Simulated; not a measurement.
By hand: energy of one form of BaBiO3 over another

Consider the energy of one form of BaBiO3 over another. The value is E(A) − E(B), in meV per atom.

A: BaBiO3 (C2/m), 10 atoms in the cell; this is a cell whose start was taken from, or built on, an entry of a structure database, and that this text hasn't matched to a measured one.
```
CELL_PARAMETERS angstrom
     -5.36812    -3.10744    -0.00572
      5.36812    -3.10744     0.00572
      1.74945     3.10744     5.11386
ATOMIC_POSITIONS crystal
  Ba 0.50906 0.75121 0.26027
  Ba 0.49094 0.24879 0.73973
  Bi 0.00000 0.00000 0.00000
  Bi 0.00000 0.50000 0.50000
  O  0.00392 0.78800 0.30511
  O  0.99608 0.21200 0.69489
  O  0.48289 0.69882 0.69489
  O  0.51711 0.30118 0.30511
  O  0.07955 0.74026 0.81981
  O  0.92045 0.25974 0.18019
```

B: BaBiO3 (cubic perovskite, Pm-3m), 5 atoms in the cell; this is a cell whose start was taken from, or built on, an entry of a structure database, and that this text hasn't matched to a measured one; metallic (partly filled levels) with PBE.
```
BaBiO3
1.0
    4.41333     0.00000     0.00000
    0.00000     4.41333     0.00000
    0.00000     0.00000     4.41333
Ba Bi O
1 1 3
Cartesian
  2.20667   2.20667   2.20667
  0.00000   0.00000   0.00000
  0.00000   2.20667   0.00000
  2.20667   0.00000   0.00000
  0.00000   0.00000   2.20667
```

Method: PAW, neutral cells at 0 K with nuclei at rest, on structures from PBE. The program runs with its default PAW set. Other levels take these structures. The lattices are those relaxed with PBE, so at other levels the solids can be strained. The PAW files were made for PBE and serve at the other functionals too. Space groups of crystals are read within 0.01 Å. Spin-orbit coupling is left out. No phonons were computed, so the higher form may be unstable once its symmetry is let go.

Total energies of the cells in eV, at zero smearing width. They compare only within one column; the weights balance every element.

```
cell                          atoms  weight        PBEsol
----------------------------  -----  ------  ------------
A: BaBiO3 (C2/m)                 10      +1  -39577.80673
B: BaBiO3 (cubic perovskite)      5      −2  -19788.74558
```

PBEsol: (-39577.80673) − 2 × (-19788.74558) = -0.316 eV; dividing by 10 atoms gives -32 meV/atom.

What follows from the PBEsol value: Against the thermal energy at 300 K, k_BT = 25.9 meV, the difference of 31.6 meV per atom is 1.2 k_BT. To turn the order at 1000 K, where k_BT = 86.2 meV, the higher one would need 0.37 k_B per atom more entropy.
